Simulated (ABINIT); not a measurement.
ABINIT run on Li (Im-3m, 1 atom in the cell): self-consistent single point

Method: PBE, norm-conserving pseudopotentials (PseudoDojo nc-sr-05 PBE standard) (plane waves; ABINIT 10.0.3).

Input as run:

```
# Li, PseudoDojo nc-sr-05 PBE standard
pp_dirpath "./"
pseudos "Li.upf"
acell 5.7115623971 5.7115623971 5.7115623971
rprim
        -0.5773502692    0.5773502692    0.5773502692
         0.5773502692   -0.5773502692    0.5773502692
         0.5773502692    0.5773502692   -0.5773502692
natom 1
ntypat 1
znucl 3
typat 1
xcart    0.0000000000    0.0000000000    0.0000000000
ecut 37 Ha
ixc 11
occopt 7
tsmear 0.136 eV
nband 7
kptopt 1
ngkpt 11 11 11
nshiftk 1
shiftk 0 0 0
nstep 60
tolvrs 1.0e-12
prtwf 0
prtden 0
```

Output, abridged:

```
 Symmetries : space group Im -3 m (#229); Bravais cI (body-center cubic)

 -outvars: echo values of preprocessed input variables --------
            acell      5.7115623971E+00  5.7115623971E+00  5.7115623971E+00 Bohr
             ecut      3.70000000E+01 Hartree
              ixc          11
         kptrlatt       11    0    0      0   11    0      0    0   11
          kptrlen      6.28271864E+01
            natom           1
            nband           7
            ngfft          32      32      32
             nkpt          56
            nstep          60
             nsym          48
           ntypat           1
           occopt           7
            rprim     -5.7735026920E-01  5.7735026920E-01  5.7735026920E-01
                       5.7735026920E-01 -5.7735026920E-01  5.7735026920E-01
                       5.7735026920E-01  5.7735026920E-01 -5.7735026920E-01
          spgroup         229
           tolvrs      1.00000000E-12
           tsmear      4.99790825E-03 Hartree
            typat      1
            znucl        3.00000

== DATASET  1 ==================================================================

 Exchange-correlation functional for the present dataset will be:
  GGA: Perdew-Burke-Ernzerhof functional - ixc=11
 Citation for XC functional:
  J.P.Perdew, K.Burke, M.Ernzerhof, PRL 77, 3865 (1996)

 Real(R)+Recip(G) space primitive vectors, cartesian coordinates (Bohr,Bohr^-1):
 R(1)= -3.2975721  3.2975721  3.2975721  G(1)=  0.0000000  0.1516267  0.1516267
 R(2)=  3.2975721 -3.2975721  3.2975721  G(2)=  0.1516267  0.0000000  0.1516267
 R(3)=  3.2975721  3.2975721 -3.2975721  G(3)=  0.1516267  0.1516267  0.0000000
 Unit cell volume ucvol=  1.4343095E+02 bohr^3
 Angles (23,13,12)=  1.09471221E+02  1.09471221E+02  1.09471221E+02 degrees

 getcut: wavevector=  0.0000  0.0000  0.0000  ngfft=  32  32  32
         ecut(hartree)=     37.000   => boxcut(ratio)=   2.04811

12 -101130 1 -1 1944                          pspcod,pspxc,lmax,lloc,mmax
     nproj     2     2

   8.23037436E+00                                ecore*ucvol(ha*bohr**3)

_setup2: Arith. and geom. avg. npw (full set) are    1541.547    1541.531

--- !BeginCycle
solver: {iscf: 7, nstep: 60, nline: 4, wfoptalg: 0, }
tolerances: {tolvrs: 1.00E-12, }
...

     iter   Etot(hartree)      deltaE(h)  residm     vres2
 ETOT  1  -7.2013414285431    -7.201E+00 2.592E-02 3.332E-01
 ETOT  2  -7.2043465526126    -3.005E-03 1.684E-05 2.786E-03
 ETOT  3  -7.2043465940283    -4.142E-08 1.191E-05 9.460E-05
 ETOT  4  -7.2043465960692    -2.041E-09 5.187E-06 3.395E-06
 ETOT  5  -7.2043465961389    -6.966E-11 9.556E-07 1.250E-07
 ETOT  6  -7.2043465961423    -3.388E-12 1.711E-06 5.388E-10
 ETOT  7  -7.2043465961419     3.277E-13 2.478E-07 8.487E-13

 At SCF step    7       vres2   =  8.49E-13 < tolvrs=  1.00E-12 =>converged.

 Cartesian components of stress tensor (hartree/bohr^3)
  sigma(1 1)=  2.16094236E-05  sigma(3 2)=  0.00000000E+00
  sigma(2 2)=  2.16094236E-05  sigma(3 1)=  0.00000000E+00
  sigma(3 3)=  2.16094236E-05  sigma(2 1)=  0.00000000E+00

 ----iterations are completed or convergence reached----

 reduced coordinates (array xred) for    1 atoms
       0.000000000000      0.000000000000      0.000000000000
 cartesian forces (eV/Angstrom) at end:
    1     -0.00000000000000    -0.00000000000000    -0.00000000000000
 frms,max,avg= 0.0000000E+00 0.0000000E+00   0.000E+00  0.000E+00  0.000E+00 e/A
 length scales=  5.711562397100  5.711562397100  5.711562397100 bohr
              =  3.022428645985  3.022428645985  3.022428645985 angstroms
 Fermi (or HOMO) energy (hartree) =   0.01121   Average Vxc (hartree)=  -0.25211
 Eigenvalues (hartree) for nkpt=  56  k points:
 kpt#   1, nband=  7, wtk=  0.00075, kpt=  0.0000  0.0000  0.0000 (reduced coord)
  -1.70181   -0.11855    0.52934    0.52934    0.52934    0.70155    0.70155
      occupation numbers for kpt#   1
   2.00000    2.00000    0.00000    0.00000    0.00000    0.00000    0.00000
 prteigrs : prtvol=0 or 1, do not print more k-points.

--- !EnergyTerms
comment             : Components of total free energy in Hartree
kinetic             :  5.20627821554532E+00
hartree             :  1.81197160660824E+00
xc                  : -1.66609280438860E+00
Ewald energy        : -2.48312244405218E+00
psp_core            :  5.73821350264379E-02
local_psp           : -5.48389415320713E+00
non_local_psp       : -4.64672096785064E+00
internal            : -7.20419841231855E+00
'-kT*entropy'       : -1.48183823382370E-04
total_energy        : -7.20434659614193E+00
total_energy_eV     : -1.96040240688102E+02
band_energy         : -3.44236506853820E+00
...

-Cartesian components of stress tensor (GPa)         [Pressure= -6.3577E-01 GPa]
- sigma(1 1)=  6.35771086E-01  sigma(3 2)=  0.00000000E+00
- sigma(2 2)=  6.35771086E-01  sigma(3 1)=  0.00000000E+00
- sigma(3 3)=  6.35771086E-01  sigma(2 1)=  0.00000000E+00

 Calculation completed.
```

The run converged in 7 iterations.

The starting cell has typed, rounded lattice constants, without a prior relaxation at this level.
